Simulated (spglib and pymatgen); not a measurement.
Film: SrCuSeF, P4/nmm, origin choice 1 (No. 129), a = b = 4.0938 Å, c = 8.9012 Å, α = β = γ = 90.00°.

Substrate: GaAs, F-43m (No. 216), a = b = c = 5.7502 Å, α = β = γ = 90.00°; face (001).

Problem. Find a small coincidence cell for low-index faces of SrCuSeF on GaAs (001), and its misfit.

Solution. Several could match; the one computed here: lattice matching after Zur and McGill, cells up to 250 Å², about 3 % in length and 1 % in angle, strain as put on the film; geometry alone, chemistry at the interface ignored.

| film face | film meshes | substrate meshes | area (Å²) | side 1 (Å) | side 2 (Å) | angle (°) | strain 1 (%) | strain 2 (%) |
|---|---|---|---|---|---|---|---|---|
| (001) | 1 | 1 | 16.5 | 4.07 | 4.07 | 90.0 | -0.7 | -0.7 |
| (100) | 4 | 9 | 148.8 | 4.07 | 36.59 | 90.0 | -0.7 | +2.8 |
| (110) | 4 | 12 | 198.4 | 11.50 | 18.18 | 71.6 | -0.7 | -2.9 |
| (101) | 5 | 12 | 198.4 | 4.07 | 48.79 | 90.0 | -0.7 | -0.4 |

GaAs: The structure is the DFT-relaxed one (GGA, GGA+U or r2SCAN) of Materials Project entry mp-2534.

Coordinates from mp-21228 of the Materials Project (computed, not measured). By spglib and pymatgen, symprec 0.01 Å.
